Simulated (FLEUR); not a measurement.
Computed results, one entry a study.

Collinear magnetic orders of 1 ML Fe on Cu(001), 2 substrate layers with FLEUR. The cell holds 3 atoms: 2 Cu and 1 Fe. Its edges and angles: a = 2.556 Å, b = 2.556 Å, c = 17.589 Å, α = 90.0°, β = 90.0°, γ = 90.0°. pseudomorphic film on a typed substrate lattice, hard-sphere layer spacings, unrelaxed, 14 A of vacuum. Vacuum lies along c. The calculation used LDA (VWN); all-electron FLAPW film, Dirac cores, scalar-relativistic bands in FLEUR MaX-R8.1, with kmax 3.6 1/bohr, gmax 10.8 1/bohr, muffin tin radii Cu: 2.28, Fe: 2.28 bohr, lmax Cu: [8, 6], Fe: [8, 6], hist occupations, smearing width 0.05 eV, mixer Anderson, mixing 0.03, max iterations 120, stop 2.00e-5 me/bohr³, film mode on, collinear spin, 10×10×1 k-mesh, mesh matched on, starting moments 0 0 2.8 μB in one of its runs. The lowest state found is ferromagnetic (initial ferro +), the largest site spin moment is 2.79 μB and the next finished state is antiferromagnetic, 192 meV a seeded atom higher. The energy gained by spin polarisation is 699 meV a seeded atom. It took 5 runs, 5.6 min in all on 4 MPI ranks of Arm Neoverse V2, shared host (the runs of this entry). The lowest state found is ferromagnetic, reached from the start ferro +, with moments up to 2.79 μB. The next finished state costs 192 meV a seeded atom. The run is spin-polarised, with a total moment of 2.87 μB a cell. Only 4 starts were tried; other patterns of signs, canted and longer-period orders were not. A substrate of 2 unrelaxed layers is a model; thickness and relaxation can move these numbers.

[Hosts, paths, dates, database ids (printed as entryN), source tags and the programs' standing remarks are cut or masked in the printed files.]

[Where a cell is said to come from a database of computed structures, the database is the Materials Project.]
